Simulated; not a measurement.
# Y on Cu(110): change of the work function, part 3 of 4

How does Y on the hollow site change the work function of Cu(110) as the layer fills?

Plane-wave DFT, PBE, built-in PAW.

So far, work function, upper face (eV): step 2 (the clean slab) 4.43; step 3 (37 atoms, coverage 0.111 ML, cell 3x3) 3.17.

## (4) The covered slab, k-mesh 6×6×1, coverage 0.25 ML

System of this step: YCu16 (Y/Cu(110)). The cell holds 17 atoms: 16 Cu and 1 Y. Its edges and angles: a = 7.220 Å, b = 5.105 Å, c = 24.267 Å, α = 90.0°, β = 90.0°, γ = 90.0°. Vacuum lies along c.

Another coverage, to see how the dipoles act on each other as their distance changes.

input.yaml

```yaml
crystal:
  lattice:
    - [7.22, 0.0, 0.0]
    - [0.0, 5.1053109602, 0.0]
    - [0.0, 0.0, 24.2674481346]
  atoms:
    - { symbol: Cu, position: [0.25, 0.25, 0.3708671777] }
    - { symbol: Cu, position: [0.0, 0.0, 0.4234614074] }
    - { symbol: Cu, position: [0.25, 0.25, 0.4791890604] }
    - { symbol: Cu, position: [0.0, 0.0, 0.5272511853] }
    - { symbol: Cu, position: [0.25, 0.75, 0.3708671777] }
    - { symbol: Cu, position: [0.0, 0.5, 0.4234614074] }
    - { symbol: Cu, position: [0.25, 0.75, 0.4791890604] }
    - { symbol: Cu, position: [0.0, 0.5, 0.5272511853] }
    - { symbol: Cu, position: [0.75, 0.25, 0.3708671777] }
    - { symbol: Cu, position: [0.5, 0.0, 0.4234614074] }
    - { symbol: Cu, position: [0.75, 0.25, 0.4791890604] }
    - { symbol: Cu, position: [0.5, 0.0, 0.5272511853] }
    - { symbol: Cu, position: [0.75, 0.75, 0.3708671777] }
    - { symbol: Cu, position: [0.5, 0.5, 0.4234614074] }
    - { symbol: Cu, position: [0.75, 0.75, 0.4791890604] }
    - { symbol: Cu, position: [0.5, 0.5, 0.5272511853] }
    - { symbol: "Y", position: [0.25, 0.25, 0.6291328223] }
kpoints:
  mp_grid: { grid: [6, 6, 1] }
hamiltonian:
  xc: pbe
scf:
  occupations: { method: fermi_dirac, width: 0.1 }
  convergence: { dr2_threshold: 1.0e-08 }
efield:
  axis: 3
  dipole_correction: true
  ramp_position: 0.97
  ramp_width: 0.06
relax:
  f_tol: 0.02
  max_steps: 60
  constraints: [{ sites: [0, 1, 4, 5, 8, 9, 12, 13] }]
output:
  dos: { projected: true, e_range: [-8, 4] }
  write_potential: true
  write_density: true
  volumetric_format: npy
  elf: true
```

Launch:

```sh
$ dft run input.yaml --threads 4 --pin off --max-ram 16384MiB --backend cpu --events-out ev --progress --plain --runs-dir out
```

Numbers of over 12 decimals in the logs are rounded to 6 here.

Log:

```text
[...]
Crystal: 17 atoms, lattice volume = 894.507 Å³
Basis set: ecut = 420 eV, 17453 PW (Γ), exchange–correlation on 100×72×360 points (8 copies of the dense FFT grid, shifted against one another)
Bands: 189, of which v1, the nominal top of the filled ones, is band 158 counted from 1 (157 counted from 0)
Symmetry: 4 space group operations
[...]
k-points: 16 of 36
[...]
SCF iter   1: F=—  HF=-109843.086757 eV  |F-HF|=—  |Δ(HF+E_count)|=         —  Δρ=4.13e-3  dr2=2.14e0  ethr=1.77e-3  p=0.348 e·Å  D=7.05e-2 V/Å  ΔV_dip=-1.71 eV  dr2_dipole=5.87e-1  V_vac-E_F(+/−)=2.68/4.39 eV  ⟨swp⟩=9.6  Hψ=13665  notcnv=0  defer=74
[...]
SCF iter  16: F=-109843.042394 eV  HF=-109843.042394 eV  |F-HF|=2.53e-8  |Δ(HF+E_count)|=   2.82e-9  Δρ=2.64e-7  dr2=8.62e-10  ethr=3.17e-12  p=0.299 e·Å  D=6.04e-2 V/Å  ΔV_dip=-1.47 eV  dr2_dipole=1.47e-11  V_vac-E_F(+/−)=2.95/4.41 eV  ⟨swp⟩=9.1  Hψ=18794  notcnv=0
SCF 1 converged in 16 iterations: F = -109843.042394 eV  dr2 = 8.62e-10
[...]
relax step   1: F+E_penalty+E_count = -109843.04239443 eV  Δ(F+E_penalty+E_count) = +0.000e0 eV  max|allowed force component| = 2.164e0 eV/Å  Δτ_max = 0.0000 Å  (16 SCF iters, accepted)
[...]
SCF iter  14: F=-109843.496509 eV  HF=-109843.496509 eV  |F-HF|=6.74e-9  |Δ(HF+E_count)|=   1.10e-8  Δρ=7.89e-7  dr2=6.57e-9  ethr=3.17e-12  p=0.322 e·Å  D=6.51e-2 V/Å  ΔV_dip=-1.58 eV  dr2_dipole=2.59e-10  V_vac-E_F(+/−)=2.82/4.40 eV  ⟨swp⟩=14.7  Hψ=20953  notcnv=0
SCF 2 converged in 14 iterations: F = -109843.496509 eV  dr2 = 6.57e-9
relax step   2: F+E_penalty+E_count = -109843.49650944 eV  Δ(F+E_penalty+E_count) = -4.541e-1 eV  max|allowed force component| = 2.124e0 eV/Å  Δτ_max = 0.1904 Å  (14 SCF iters, accepted)
SCF iter   1: F=—  HF=-109843.961576 eV  |F-HF|=—  |Δ(HF+E_count)|=         —  Δρ=3.05e-3  dr2=1.14e-1  ethr=2.90e-4  p=0.322 e·Å  D=6.51e-2 V/Å  ΔV_dip=-1.58 eV  dr2_dipole=2.67e-3  V_vac-E_F(+/−)=2.83/4.41 eV  ⟨swp⟩=4.1  Hψ=6739  notcnv=0  defer=176
[...]
SCF iter  14: F=-109843.937990 eV  HF=-109843.937990 eV  |F-HF|=2.48e-8  |Δ(HF+E_count)|=   1.36e-8  Δρ=5.55e-7  dr2=3.21e-9  ethr=3.17e-12  p=0.355 e·Å  D=7.18e-2 V/Å  ΔV_dip=-1.74 eV  dr2_dipole=1.92e-10  V_vac-E_F(+/−)=2.65/4.39 eV  ⟨swp⟩=14.1  Hψ=20617  notcnv=0
SCF 3 converged in 14 iterations: F = -109843.937990 eV  dr2 = 3.21e-9
relax step   3: F+E_penalty+E_count = -109843.93799029 eV  Δ(F+E_penalty+E_count) = -4.415e-1 eV  max|allowed force component| = 1.785e0 eV/Å  Δτ_max = 0.1961 Å  (14 SCF iters, accepted)
[...]
relax step   4: F+E_penalty+E_count = -109844.24585948 eV  Δ(F+E_penalty+E_count) = -3.079e-1 eV  max|allowed force component| = 1.102e0 eV/Å  Δτ_max = 0.1982 Å  (13 SCF iters, accepted)
[...]
relax step   5: F+E_penalty+E_count = -109844.43306114 eV  Δ(F+E_penalty+E_count) = -1.872e-1 eV  max|allowed force component| = 5.941e-1 eV/Å  Δτ_max = 0.2000 Å  (13 SCF iters, accepted)
[...]
relax step   6: F+E_penalty+E_count = -109844.51871674 eV  Δ(F+E_penalty+E_count) = -8.566e-2 eV  max|allowed force component| = 8.686e-2 eV/Å  Δτ_max = 0.1936 Å  (14 SCF iters, accepted)
[...]
relax step   7: F+E_penalty+E_count = -109844.52234102 eV  Δ(F+E_penalty+E_count) = -3.624e-3 eV  max|allowed force component| = 3.655e-2 eV/Å  Δτ_max = 0.0845 Å  (12 SCF iters, accepted)
SCF iter   1: F=—  HF=-109844.523075 eV  |F-HF|=—  |Δ(HF+E_count)|=         —  Δρ=4.91e-4  dr2=1.09e-3  ethr=3.91e-6  p=0.391 e·Å  D=7.91e-2 V/Å  ΔV_dip=-1.92 eV  dr2_dipole=6.68e-6  V_vac-E_F(+/−)=2.47/4.39 eV  ⟨swp⟩=2.8  Hψ=6290  notcnv=0  defer=194
[...]
SCF iter   9: F=-109844.522591 eV  HF=-109844.522591 eV  |F-HF|=4.37e-8  |Δ(HF+E_count)|=   1.07e-8  Δρ=7.23e-7  dr2=4.80e-9  ethr=3.17e-12  p=0.391 e·Å  D=7.90e-2 V/Å  ΔV_dip=-1.92 eV  dr2_dipole=3.49e-10  V_vac-E_F(+/−)=2.47/4.38 eV  ⟨swp⟩=12.0  Hψ=20647  notcnv=0
SCF 8 converged in 9 iterations: F = -109844.522591 eV  dr2 = 4.80e-9
relax step   8: F+E_penalty+E_count = -109844.52259099 eV  Δ(F+E_penalty+E_count) = -2.500e-4 eV  max|allowed force component| = 6.660e-3 eV/Å  Δτ_max = 0.0132 Å  (9 SCF iters, accepted)
[...]
SCF converged after 9 iterations
Free energy (F): -109844.522591 eV
[...]
Internal energy: -109844.268550 eV  (E = F + TS)
E sigma→0 (E₀):  -109844.395571 eV
Entropy (-TS):   -0.254041 eV (-14.944 meV/atom)
Fermi energy:    1.352562 eV
Dipole field:    D = 0.079056 V/Å  (p = 0.390800 e·Å, saw-weighted, corrected)
Work function:   Φ+ = 2.4656 eV   Φ− = 4.3841 eV
[...]
--- Forces (eV/Å), atoms counted from 1 ---
  atom   1  Cu     0.00000000     0.00000000     0.33180989
  atom   2  Cu     0.28901763    -0.07814634    -0.36470877
  atom   3  Cu     0.00000000     0.00000000     0.00116942
  atom   4  Cu    -0.00406699    -0.00198836    -0.00228471
  atom   5  Cu     0.00000000     0.00000000     0.63549902
  atom   6  Cu     0.28901763     0.07814634    -0.36470877
  atom   7  Cu     0.00000000     0.00000000     0.00097414
  atom   8  Cu    -0.00406699     0.00198836    -0.00228471
  atom   9  Cu     0.00000000     0.00000000     0.26661872
  atom  10  Cu    -0.28901763    -0.07814634    -0.36470877
  atom  11  Cu     0.00000000     0.00000000     0.00054378
  atom  12  Cu     0.00406699    -0.00198836    -0.00228471
  atom  13  Cu     0.00000000     0.00000000     0.22567503
  atom  14  Cu    -0.28901763     0.07814634    -0.36470877
  atom  15  Cu    -0.00000000     0.00000000    -0.00103143
  atom  16  Cu     0.00406699     0.00198836    -0.00228471
  atom  17  Y      0.00000000     0.00000000     0.00665953
  max |Σ_I F_I| component: 5.58e-5 eV/Å
--- Band table (eV; the first three rows and the last of 16) ---
  k-point 0: bands = [... 154 lower, 0.3270, 1.1970, 1.3053, 1.6225, 1.7518, 1.8679, 1.9273, 2.1322, ... 27 higher]
  k-point 1: bands = [... 154 lower, 0.5026, 0.6645, 0.7808, 1.2250, 1.2366, 2.0411, 2.1434, 2.3018, ... 27 higher]
  k-point 2: bands = [... 154 lower, 0.5866, 0.6286, 0.6766, 1.0005, 1.1106, 2.0386, 2.0491, 2.1867, ... 27 higher]
  k-point 15: bands = [... 154 lower, 0.1527, 0.1754, 1.4734, 1.7150, 2.0602, 2.1497, 2.3487, 2.4114, ... 27 higher]
--- Relaxed structure (8 steps of the walk, 8 accepted, 0 SCFs on fresh bases) ---
  F+E_penalty+E_count = -109844.52259099 eV   max|allowed force component| = 6.660e-3 eV/Å
  atoms:
    - { symbol: Cu, position: [0.25, 0.25, 0.370867] }
    - { symbol: Cu, position: [0.0, 0.0, 0.423461] }
    - { symbol: Cu, position: [0.25, 0.25, 0.476976] }
    - { symbol: Cu, position: [-0.025647, -0.000509764, 0.529580] }
    - { symbol: Cu, position: [0.25, 0.75, 0.370867] }
    - { symbol: Cu, position: [0.0, 0.5, 0.423461] }
    - { symbol: Cu, position: [0.25, 0.75, 0.493736] }
    - { symbol: Cu, position: [-0.025647, 0.500510, 0.529580] }
    - { symbol: Cu, position: [0.750000, 0.25, 0.370867] }
    - { symbol: Cu, position: [0.5, 0.0, 0.423461] }
    - { symbol: Cu, position: [0.750000, 0.25, 0.474738] }
    - { symbol: Cu, position: [0.525647, -0.000509764, 0.529580] }
    - { symbol: Cu, position: [0.750000, 0.75, 0.370867] }
    - { symbol: Cu, position: [0.5, 0.5, 0.423461] }
    - { symbol: Cu, position: [0.750000, 0.75, 0.473270] }
    - { symbol: Cu, position: [0.525647, 0.500510, 0.529580] }
    - { symbol: Y, position: [0.25, 0.25, 0.588621] }
```

Wall time 15 min (4 threads of Arm Neoverse V2, shared host); peak memory 4.8 GiB.

Relaxation path:

```tsv
step	energy less that of the first step (eV)	largest force component (eV/Å)
1	0.0000	2.1643
2	-0.4541	2.1243
3	-0.8956	1.7851
4	-1.2035	1.1023
5	-1.3907	0.5941
6	-1.4763	0.0869
7	-1.4799	0.0366
8	-1.4802	0.0067
```

Forces are held to the 4 operations that the run works with; a distortion that breaks them can't arise in this run.

The atoms that moved most (Å):

```tsv
atom	dx	dy	dz	length
Y17	0.000	0.000	-0.983	0.983
Cu7	0.000	0.000	0.353	0.353
Cu16	0.185	0.003	0.057	0.194
Cu12	0.185	-0.003	0.057	0.194
Cu8	-0.185	0.003	0.057	0.194
Cu4	-0.185	-0.003	0.057	0.194
Cu15	0.000	0.000	-0.144	0.144
Cu11	0.000	0.000	-0.108	0.108
```

Final coordinates:

```cif
data_structure
_symmetry_space_group_name_H-M 'P 1'
_symmetry_Int_Tables_number 1
_cell_length_a 7.2200
_cell_length_b 5.1053
_cell_length_c 24.2674
_cell_angle_alpha 90.000
_cell_angle_beta 90.000
_cell_angle_gamma 90.000
_cell_volume 894.51
loop_
_atom_site_label
_atom_site_type_symbol
_atom_site_fract_x
_atom_site_fract_y
_atom_site_fract_z
_atom_site_occupancy
Cu1 Cu 0.25000 0.25000 0.37087 1
Cu2 Cu 0.00000 0.00000 0.42346 1
Cu3 Cu 0.25000 0.25000 0.47698 1
Cu4 Cu 0.97435 0.99949 0.52958 1
Cu5 Cu 0.25000 0.75000 0.37087 1
Cu6 Cu 0.00000 0.50000 0.42346 1
Cu7 Cu 0.25000 0.75000 0.49374 1
Cu8 Cu 0.97435 0.50051 0.52958 1
Cu9 Cu 0.75000 0.25000 0.37087 1
Cu10 Cu 0.50000 0.00000 0.42346 1
Cu11 Cu 0.75000 0.25000 0.47474 1
Cu12 Cu 0.52565 0.99949 0.52958 1
Cu13 Cu 0.75000 0.75000 0.37087 1
Cu14 Cu 0.50000 0.50000 0.42346 1
Cu15 Cu 0.75000 0.75000 0.47327 1
Cu16 Cu 0.52565 0.50051 0.52958 1
Y17 Y 0.25000 0.25000 0.58862 1
```

This step gave:

```yaml
energy_at_zero_smearing: -109844.3956 eV
work_function_upper_face: 2.466 eV
work_function_lower_face: 4.384 eV
dipole_along_the_normal: 0.3908 e·Å
step_between_the_vacuum_levels: -1.918 eV
```

The density of states has structure finer than the step of the table below, so its rows give means over 0.25 eV, whole bins alone (the curve runs from -8 to 1.98 eV). Peaks (eV: height): -2.920: 97.5, -2.710: 80.6, -2.650: 74.7, -2.230: 83.4, -2.140: 79.6, -1.770: 100, -1.590: 114.

The density of states by energy, zero at the Fermi level; means over each step:

```tsv
energy (eV)	density of states (states/eV a cell)
-7.75	1.83
-7.50	1.24
-7.25	1.44
-7.00	1.75
-6.75	1.80
-6.50	2.38
-6.25	1.37
-6.00	1.68
-5.75	4.14
-5.50	4.59
-5.25	4.81
-5.00	7.22
-4.75	10.0
-4.50	13.6
-4.25	20.2
-4.00	31.6
-3.75	35.5
-3.50	34.3
-3.25	47.4
-3.00	65.7
-2.75	61.3
-2.50	51.5
-2.25	62.9
-2.00	65.3
-1.75	79.8
-1.50	60.4
-1.25	9.68
-1.00	9.21
-0.75	6.73
-0.50	5.69
-0.25	7.36
0.00	8.59
0.25	6.39
0.50	7.91
0.75	9.50
1.00	10.3
1.25	12.0
1.50	8.18
1.75	8.95
```

Projected DOS per atom over height of the atomic layer and energy from the Fermi level. Layers: Cu4 Cu4 Cu3 Cu Cu4 Y from below.

Values in states/eV, 22 rows by 6 columns, each cell a mean:
```
0.18 0.17 0.16 0.14 0.19 2.66
0.25 0.23 0.15 0.18 0.25 4.47
0.26 0.18 0.18 0.12 0.20 3.69
0.26 0.23 0.20 0.17 0.21 2.17
0.33 0.34 0.34 0.32 0.30 1.73
0.34 0.23 0.30 0.27 0.22 0.87
0.51 0.39 0.39 0.52 0.30 0.76
4.65 2.65 1.49 1.83 0.94 0.37
6.10 3.56 3.45 5.63 3.97 0.46
3.95 3.18 3.29 3.58 4.46 0.69
3.22 3.73 3.48 3.69 4.83 0.54
2.22 3.39 2.26 3.01 3.46 0.51
1.02 2.49 3.06 1.84 2.30 0.34
0.59 1.62 2.72 1.35 1.41 0.31
0.40 0.89 1.50 0.55 0.69 0.23
0.24 0.45 0.51 0.36 0.37 0.16
0.22 0.32 0.28 0.33 0.29 0.14
0.07 0.15 0.17 0.13 0.10 0.06
0.05 0.16 0.19 0.14 0.08 0.04
0.05 0.15 0.17 0.13 0.07 0.04
0.03 0.11 0.15 0.08 0.05 0.02
0.04 0.14 0.20 0.08 0.07 0.02
```
Columns: height of the atomic layer (Å) from 9 to 14.3 (not evenly spaced); rows upwards: energy from the Fermi level (eV) from -7.96 to 1.95.

Electrostatic potential energy in the ca plane at fractional y = 0.250, with atoms of Cu and Y within 0.2 Å of it. With pseudopotentials it is smooth inside the atoms' cores, unlike the true potential.

Ten even steps from '0' (-50 eV) to '9' (5 eV), each cell a mean:
```
99999999999999999999999999999999999999999999
99999999999999999999999999999999999999999999
99999999755799975579999999999999999999999999
99999998400279830038999999999999999999999999
99999997200169720017999999999999999999999999
99999998400279840038999999999999999999999999
99999999755799975579999999999999999999999999
99999999999999999999999999999999999999999999
99999999999999999999999999999999999999999999
99999999999999999999999999999999999999999999
99999999999999999999999888899999999999999999
99999999887899988789998656789999999999999999
99999998622489863248985201478999999999999999
99999998300169830016873000268999999999999999
99999998300169830016873000268999999999999999
99999998622489862248985201478999999999999999
99999999987899988789998656789999999999999999
99999999999999999999999888899999999999999999
99999999999999999999999999999999999999999999
```
Columns run along c (16.0 Å, from fractional 0.23 to 0.89 of the cell; values clipped at the 3rd and 97th percentile), rows up along a (7.2 Å). Atoms in or near the plane, at fractional coordinates: Cu at (0.37, 0.25), Cu at (0.48, 0.25), Cu at (0.37, 0.75), Cu at (0.47, 0.75), Y at (0.59, 0.25).

Valence density in the ca plane at fractional y = 0.250, with atoms of Cu and Y within 0.2 Å of it. It is the smooth field of the valence electrons, not physical close to the nuclei.

Ten steps, logarithmic in the rise over the least value, from '0' (0 e/Å³) to '9' (44 e/Å³), each cell a mean:
```
00000000000001000000100000000000000000000000
00000000000000000100000000000000000000000000
00000000123210113311000000000000000000000000
00000001377511147741000000000000000000000000
00000001599621159961000000000000000000000000
00000000377511147741000000000000000000000000
00000000123210113311000000000000000000000000
00000000000000001100000000000000000000000000
00000000000001000000100000000000000000000000
00000000000001000000110000000000000000000000
00000000000000000000000000000000000000000000
00000000011100011110001121100000000000000000
00000000255310125531012343200000000000000000
00000001489621148962113444310000000000000000
00000001489621148962113444310000000000000000
00000000255310124531012343200000000000000000
00000000011100011110001121000000000000000000
00000000000000000000000000000000000000000000
00000000000001000000110000000000000000000000
```
Columns run along c (16.0 Å, from fractional 0.23 to 0.89 of the cell), rows up along a (7.2 Å). Atoms in or near the plane, at fractional coordinates: Cu at (0.37, 0.25), Cu at (0.48, 0.25), Cu at (0.37, 0.75), Cu at (0.47, 0.75), Y at (0.59, 0.25).

ELF in the ca plane at fractional y = 0.250, with atoms of Cu and Y within 0.2 Å of it. It is the smooth field of the valence electrons, not physical close to the nuclei.

Ten even steps from '0' (0.00) to '9' (0.83), each cell a mean:
```
00000011122322222223233443221100000000000000
00000011112233322223333333211000000000000000
00000111122223222222333222110000000000000000
00000111255322225522222211000000000000000000
00000111389422238942222110000000000000000000
00000111245322225522222211000000000000000000
00000111122223222222333222110000000000000000
00000011112233322223333333211000000000000000
00000011122322222223234443221100000000000000
00000001123322222223334432111110000000000000
00000011122333322223443211100111000000000000
00000011112233322123432466310011100000000000
00000111233223223322325999841011110000000000
00000111378422126842228978961011110000000000
00000111378422127842228978961011110000000000
00000111233223223322325999841011110000000000
00000011112233322123432466310011100000000000
00000011122333322223443211100111000000000000
00000001223322222223334432111110000000000000
```
Columns run along c (16.0 Å, from fractional 0.23 to 0.89 of the cell), rows up along a (7.2 Å). Atoms in or near the plane, at fractional coordinates: Cu at (0.37, 0.25), Cu at (0.48, 0.25), Cu at (0.37, 0.75), Cu at (0.47, 0.75), Y at (0.59, 0.25).

The relaxation took 8 steps and lowered the energy by 1.5 eV; the largest force on the free atoms ends at 0.0067 eV/Å.

By hand: a sheet of dipoles makes a step −p/(ε₀A) in the electron's potential. With e/ε₀ = 180.95 V·Å, p = 0.3908 e·Å and A = 36.86 Å², that is −180.95 × (0.3908) / 36.86 = -1.918 eV, and the two vacuum levels of the run differ by -1.918 eV.

The covered face has 2.47 eV, -1.97 eV against the clean one; the bare back face has moved by -0.04 eV, a measure of how thin the slab is.

## (5) The covered slab, k-mesh 6×6×1, coverage 0.5 ML

System of this step: YCu8 (Y/Cu(110)). The cell holds 18 atoms: 16 Cu and 2 Y. Its edges and angles: a = 7.220 Å, b = 5.105 Å, c = 24.267 Å, α = 90.0°, β = 90.0°, γ = 90.0°. Vacuum lies along c.

Another coverage, to see how the dipoles act on each other as their distance changes.

input.yaml: that of step 4 with these lines changed.

```diff
@@ -23,2 +23,3 @@
     - { symbol: "Y", position: [0.25, 0.25, 0.6291328223] }
+    - { symbol: "Y", position: [0.75, 0.25, 0.6291328223] }
 kpoints:
```

Log:

```text
[...]
Crystal: 18 atoms, lattice volume = 894.507 Å³
Basis set: ecut = 420 eV, 17453 PW (Γ), exchange–correlation on 100×72×360 points (8 copies of the dense FFT grid, shifted against one another)
Bands: 196, of which v1, the nominal top of the filled ones, is band 163 counted from 1 (162 counted from 0)
Symmetry: 8 space group operations
[...]
- { symbol: Cu, position: [7.874684585165043e-19, 0.507739, 0.528658] }
[...]
- { symbol: Cu, position: [0.750000, 0.75, 0.370867] }
    - { symbol: Cu, position: [0.5, 0.5, 0.423461] }
    - { symbol: Cu, position: [0.750000, 0.75, 0.477432] }
    - { symbol: Cu, position: [0.5, 0.507739, 0.528658] }
    - { symbol: Y, position: [0.25, 0.25, 0.596833] }
    - { symbol: Y, position: [0.750000, 0.25, 0.596833] }
[key lines of the parts left out:]
SCF converged after 12 iterations
Free energy (F): -113693.870544 eV
Fermi energy:    1.795416 eV
Dipole field:    D = 0.060060 V/Å  (p = 0.296897 e·Å, saw-weighted, corrected)
Work function:   Φ+ = 2.8197 eV   Φ− = 4.2772 eV
```

The job ended after 13 min (4 threads; peak memory 4.9 GiB; 52 min of CPU time).

(Continued in part 4 of 4.)

[Logs are printed without paths, hosts, clocks, repeated set-up lines and the standing remarks that a program may print on its own settings, such as how far it seeks lower states.]

[Hosts, paths, dates, database ids (printed as entryN), source tags and the programs' standing remarks are cut or masked in the printed files.]

[Maps of the electrostatic potential energy from the program leave out the sawtooth potential of an applied field or a dipole correction, so their vacuum need not be flat; planar profiles and work functions include it.]

[The density of states shown here was stored with 400 of the rows of the run's finer table, so its peaks can read low, often by over a quarter, or be missed, and its means over a window can be off by a tenth or more.]
